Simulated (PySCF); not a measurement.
Gas-phase reaction: C4H6 (butadiene) + 4 CH3SiH2 → 3 (CH3)2Si + ethylsilane

Computed with PySCF and rigid-rotor harmonic-oscillator thermochemistry at 1 bar. † marks an energy on the PBE0/def2-TZVP geometry and frequencies. CCSD(T) freezes the core. Open shells (unrestricted): CH3SiH2 (multiplicity 2); the rest are closed-shell singlets. No R ln 2 is added for the mirror-image form of (CH3)2Si. CH3SiH2, (CH3)2Si: computed as isolated molecules; such fragments, hydroxides, amides, oligomers or adducts are transient or little studied in the gas. CCSD(T) isn't extrapolated to the basis-set limit; its ΔH°(298 K) is -237.3 kJ in def2-SVP and -271.0 kJ in def2-TZVPP. The harmonic model lacks anharmonicity and excited electronic states, which grow with temperature; levels with a mode under 35 cm⁻¹ are left out. Internal rotation in C4H6 (butadiene), CH3SiH2, (CH3)2Si, ethylsilane is treated as a harmonic vibration of one conformer, which makes the entropy rough.

| level | ΔE electronic, kJ | ΔH°(298 K), kJ | ΔS°(298 K), J/K | ΔG°(600 K), kJ |
|---|---|---|---|---|
| BLYP/def2-TZVP† | -251 | -218 | -159 | -124 |
| CCSD(T)/def2-SVP† | -270 | -237 | -159 | -143 |
| M06-2X/def2-TZVP† | -307 | -275 | -159 | -180 |
| PBE0/def2-QZVP† | -267 | -235 | -159 | -140 |
| PBE0/def2-SVP† | -263 | -230 | -159 | -136 |
ΔH° is lowest at M06-2X/def2-TZVP† and highest at BLYP/def2-TZVP†. No reference value is set beside these.
